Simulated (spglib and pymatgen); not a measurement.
Space group Cmcm (No. 63); a = 5.8993 Å, b = 8.9012 Å, c = 13.2660 Å, α = 90.00°, β = 90.00°, γ = 90.00°

```json
[
 {"atom": "Ca", "site": "4c", "symmetry": "m2m", "x": "0.0000", "y": "0.3358", "z": "0.2500"},
 {"atom": "Al", "site": "8d", "symmetry": "-1", "x": "0.2500", "y": "0.2500", "z": "0.0000"},
 {"atom": "Si", "site": "8f", "symmetry": "m..", "x": "0.0000", "y": "0.0180", "z": "0.6326"},
 {"atom": "H", "site": "8f", "symmetry": "m..", "x": "0.0000", "y": "0.6626", "z": "0.1879"},
 {"atom": "H", "site": "8f", "symmetry": "m..", "x": "0.0000", "y": "0.5350", "z": "0.0634"},
 {"atom": "O", "site": "4c", "symmetry": "m2m", "x": "0.0000", "y": "0.0489", "z": "0.2500"},
 {"atom": "O", "site": "16h", "symmetry": "1", "x": "0.2709", "y": "0.3815", "z": "0.1152"},
 {"atom": "O", "site": "8f", "symmetry": "m..", "x": "0.0000", "y": "0.1395", "z": "0.0652"},
 {"atom": "O", "site": "8f", "symmetry": "m..", "x": "0.0000", "y": "0.6434", "z": "0.0521"},
 {"atom": "O", "site": "4c", "symmetry": "m2m", "x": "0.0000", "y": "0.6020", "z": "0.2500"}
]
```

Primitive lattice vectors (Å):
```
 2.9497  -4.4506   0.0000
 2.9497   4.4506   0.0000
 0.0000   0.0000  13.2660
```

### Question
Compute the reciprocal basis b1, b2, b3 (a_i·b_j = 2π δ_ij).

### Answer
rows in 1/Å:
```
 1.0651  -0.7059   0.0000
 1.0651   0.7059   0.0000
 0.0000   0.0000   0.4736
```

Zone volume 0.7122 Å⁻³.

### Question
Reduce the Γ-centred 8×8×4 Monkhorst–Pack mesh by symmetry and time reversal: how many points are left?

### Answer
63 of 256.

Coordinates from mp-733653 of the Materials Project (computed, not measured). (spglib and pymatgen; tolerance 0.01 Å.)
